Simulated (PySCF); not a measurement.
**From computed data to an observable: dipole moment from atomic charges**

In(OH)2(NH2) (H₄InNO₂), SMILES [NH2][In]([OH])[OH]. Atoms are numbered in the order given.

```xyz
8

In     0.0170    -0.0101    -0.0015
O     -1.5439    -1.1291    -0.6001
H     -1.6658    -1.9111    -0.0438
O      0.1566     1.7506    -0.9482
H     -0.5566     1.8455    -1.5957
N      1.2632    -0.4400     1.5635
H      2.1314     0.0952     1.5236
H      1.5125    -1.4269     1.6336
```
Charge 0, spin multiplicity 1.

The structure is a stationary point at B3LYP-D3(BJ)/def2-SVP. The def2 effective core potentials stand for the cores of In; spin–orbit coupling is left out. One conformer was computed; it need not be the lowest.

Charges (e) from B3LYP/def2-TZVP in PySCF:

| atom | ESP fit | Mulliken |
|---|---|---|
| In1 | 1.036 | 0.934 |
| O2 | -0.793 | -0.653 |
| H3 | 0.393 | 0.300 |
| O4 | -0.760 | -0.659 |
| H5 | 0.400 | 0.308 |
| N6 | -0.887 | -0.691 |
| H7 | 0.332 | 0.235 |
| H8 | 0.279 | 0.226 |

The dipole moment of the full density is 2.38 D.

Task: What dipole moment does each set of point charges give, and which comes closer to that of the density?

Result: 
μ = Σ q r, and 1 e Å = 4.8032 D.
ESP fit: Σ q r = (0.255, -0.435, 0.114) e Å, |μ| = 2.48 D.
Mulliken: Σ q r = (0.220, -0.427, 0.158) e Å, |μ| = 2.43 D.
Mulliken comes closer in size. Point charges leave out the atoms' own dipoles (lone pairs, polarised bonds); fits to the potential absorb them, partitions of the density don't.
